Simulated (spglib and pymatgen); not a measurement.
## Lu5Re2C7 in Cmmm

Space group Cmmm (No. 65); a = 7.9004 Å, b = 14.1550 Å, c = 3.3304 Å, α = β = γ = 90.00°

```csv
atom,site,symmetry,x,y,z
Lu,8q,..m,0.2077,0.1295,0.5000
Lu,2b,mmm,0.0000,0.5000,0.0000
Re,4i,m2m,0.0000,0.2842,0.0000
C,4g,2mm,0.1709,0.0000,0.0000
C,2a,mmm,0.0000,0.0000,0.0000
C,4j,m2m,0.5000,0.1225,0.5000
C,4e,..2/m,0.2500,0.2500,0.0000
```

Problem. What layers does a cut along (001) meet, and what is the surface unit cell?

Solution. Surface mesh 7.900 Å × 8.105 Å, angle 119.2°, area 55.92 Å². The stacking repeats (up to a lateral shift) every 3.330 Å. Layers (atoms within 0.1 Å grouped), per mesh:

```tsv
layer	height (Å)	atoms	gap to next (Å)
1	0.00	C2 Lu4	1.67
2	1.67	C5 Lu Re2	1.67
```

The structure is the DFT-relaxed one (GGA, GGA+U or r2SCAN) of Materials Project entry mp-1104880. Analysis: spglib and pymatgen, 0.01 Å.
